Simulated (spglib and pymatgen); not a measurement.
Space group P2₁/m (No. 11); a = 6.0121 Å, b = 8.5404 Å, c = 6.0449 Å, α = 90.00°, β = 90.03°, γ = 90.00°

```csv
atom,site,symmetry,x,y,z
K,2e,m,0.0043,0.7500,0.5041
K,2e,m,0.5030,0.7500,0.0078
Mn,2a,-1,0.0000,0.0000,0.0000
Mn,2d,-1,0.5000,0.5000,0.5000
F,2e,m,0.0031,0.2500,0.0111
F,2e,m,0.4988,0.2500,0.4973
F,4f,1,0.2643,0.5065,0.2362
F,4f,1,0.2352,0.0027,0.7358
```

### Question
List all atoms of the conventional cell.

### Answer
20 atoms, in fractional coordinates:

```tsv
atom	x	y	z
K	0.0043	0.7500	0.5041
K	0.9957	0.2500	0.4959
K	0.4970	0.2500	0.9922
K	0.5030	0.7500	0.0078
Mn	0.0000	0.0000	0.0000
Mn	0.0000	0.5000	0.0000
Mn	0.5000	0.0000	0.5000
Mn	0.5000	0.5000	0.5000
F	0.0031	0.2500	0.0111
F	0.9969	0.7500	0.9889
F	0.4988	0.2500	0.4973
F	0.5012	0.7500	0.5027
F	0.2643	0.5065	0.2362
F	0.2643	0.9935	0.2362
F	0.7357	0.0065	0.7638
F	0.7357	0.4935	0.7638
F	0.2352	0.0027	0.7358
F	0.2352	0.4973	0.7358
F	0.7648	0.5027	0.2642
F	0.7648	0.9973	0.2642
```

The structure is the DFT-relaxed one (GGA, GGA+U or r2SCAN) of Materials Project entry mp-644332. (spglib and pymatgen; tolerance 0.01 Å.)
